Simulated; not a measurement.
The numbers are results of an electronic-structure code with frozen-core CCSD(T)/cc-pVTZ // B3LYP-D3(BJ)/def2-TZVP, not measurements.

Input for the program:
```yaml
crystal:
  periodic: [false, false, false]
  atoms:
    - { symbol: O, position_ang: [-0.158052, 1.116059, 0.719967] }
    - { symbol: C, position_ang: [-0.125532, 0.115082, 0.063848] }
    - { symbol: O, position_ang: [-1.208514, -0.500518, -0.451935] }
    - { symbol: S, position_ang: [1.326822, -0.805993, -0.395074] }
    - { symbol: H, position_ang: [-1.98362, 0.020102, -0.187266] }
    - { symbol: H, position_ang: [2.150889, 0.038716, 0.243609] }
basis:
  gaussian: { orbitals: cc-pVTZ }
correlation:
  method: ccsd_t
```

Output:

```
Functional definition: HF
906 factors; integrals over basis functions are off by at most 7.0e-4 eV
mean field evaluation 1: about -15952.6759 eV, gradient 4.3e1 eV
mean field evaluation 2: about -15952.9199 eV, gradient 4.4e1 eV
mean field evaluation 4: about -15956.5447 eV, gradient 4.0e0 eV
mean field evaluation 8: about -15956.6217 eV, gradient 5.6e-1 eV
mean field evaluation 16: about -15956.6243 eV, gradient 1.5e-6 eV
mean field -15956.62430618 eV, -586.3951274636 hartree, gradient 1.5e-6 eV, S^2 0.000000; 0 other end points of the search recorded, 0 dependent functions left out
8 core orbitals not correlated
reference -15956.62430618 eV, -586.3951274636 hartree; 12, 12 occupied and 132, 132 virtual orbitals, 906 factors
second order -21.77301037 eV of doubles, -0.00000000 eV of singles
cycle   1  -21.49155980 eV  change    2.8e-1 eV  update   1.2e-1
cycle   2  -22.06825017 eV  change   -5.8e-1 eV  update   3.7e-2
cycle   3  -22.21026051 eV  change   -1.4e-1 eV  update   1.9e-2
cycle   4  -22.19220667 eV  change    1.8e-2 eV  update   4.7e-3
cycle   5  -22.18925112 eV  change    3.0e-3 eV  update   2.1e-3
cycle   6  -22.19026501 eV  change   -1.0e-3 eV  update   6.7e-4
cycle   7  -22.18976862 eV  change    5.0e-4 eV  update   2.7e-4
cycle   8  -22.18965915 eV  change    1.1e-4 eV  update   8.3e-5
cycle   9  -22.18970007 eV  change   -4.1e-5 eV  update   4.1e-5
cycle  10  -22.18969368 eV  change    6.4e-6 eV  update   1.3e-5
perturbative correction -0.99946935 eV, -0.0367298212 hartree
Total energy: -15979.81346921 eV, -587.2473134870 hartree
```

Cost: around 50 core-seconds (rough).
